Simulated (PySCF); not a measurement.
Gas-phase reaction: 2 (CH3)2S + 3 C2H2 (acetylene) = CS2 + 3 C3H6 (propylene)

Method: PySCF energies (xtb for GFN2) plus ideal-gas RRHO corrections (1 bar). † marks an energy on the PBE0/def2-TZVP geometry and frequencies; other levels use their own. MP2 freezes the core. All species are closed-shell singlets. MP2 isn't extrapolated to the basis-set limit.

PBE0/def2-TZVP gives ΔH°(298 K) = -496 kJ.

Question: What do GFN2-xTB, M06-2X/def2-TZVP†, MP2/def2-SVP† give?

Answer: GFN2-xTB: -431 kJ; M06-2X/def2-TZVP†: -437 kJ; MP2/def2-SVP†: -504 kJ. For scale, ΔH°(298 K) is -496 kJ at this level, -443 kJ at ωB97M-V/def2-TZVP†, and runs from -558 to -403 kJ over the 20 levels computed († marks an energy on the PBE0/def2-TZVP geometry).
